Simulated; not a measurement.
Species: HF$_{2}$SSi, SMILES `F[Si](F)S` (F–Si–S–H torsion 62°) (charge 0, multiplicity 2).

### Question
Give a relaxed geometry from r2SCAN-D4/def2-TZVP.

### Answer
Several could match; the one computed here: the end point of this relaxation, one of several conformers (outside a Z-matrix the atoms follow the SMILES, hydrogens last).
Bonded distances (Å): F1–Si2 1.595, Si2–F3 1.592, Si2–S4 2.131, S4–H5 1.346. Angles (°): F1–Si2–F3 106.9, F1–Si2–S4 111.9, F3–Si2–S4 105.2, Si2–S4–H5 92.1.
